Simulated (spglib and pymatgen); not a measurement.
KHCO₃ in P-1

```cif
data_C2H2K2O6
_chemical_formula_sum 'K2 H2 C2 O6'
_space_group_name_H-M_alt 'P-1'
_space_group_IT_number 2
_space_group_name_Hall '-P 1'
_cell_length_a 3.78055
_cell_length_b 5.70954
_cell_length_c 8.08804
_cell_angle_alpha 70.223
_cell_angle_beta 77.388
_cell_angle_gamma 89.980
loop_
_atom_site_label
_atom_site_type_symbol
_atom_site_symmetry_multiplicity
_atom_site_Wyckoff_symbol
_atom_site_fract_x
_atom_site_fract_y
_atom_site_fract_z
_atom_site_occupancy
K1 K 2 i 0.03473 0.16839 0.66986 1
H1 H 2 i 0.51561 0.29868 0.03455 1
C1 C 2 i 0.61644 0.38852 0.23789 1
O1 O 2 i 0.56876 0.21591 0.16031 1
O2 O 2 i 0.56557 0.61643 0.15618 1
O3 O 2 i 0.70896 0.30467 0.38718 1
```

Problem. What layers does a cut along (010) meet, and what is the surface unit cell?

Solution. Surface mesh 3.781 Å × 8.088 Å, angle 102.6°, area 29.84 Å². The stacking repeats (up to a lateral shift) every 5.356 Å. Layers (atoms within 0.1 Å grouped), per mesh:

```
layer  height (Å)  atoms  gap to next (Å)
-----  ----------  -----  ---------------
1            0.00      K             0.25
2            0.25      O             0.46
3            0.71    H O             0.45
4            1.17    O C             1.22
5            2.39    C O             0.45
6            2.84    O H             0.46
7            3.30      O             0.25
8            3.55      K             1.80
```

Coordinates from mp-1223474 of the Materials Project (computed, not measured). (spglib and pymatgen; tolerance 0.01 Å.)
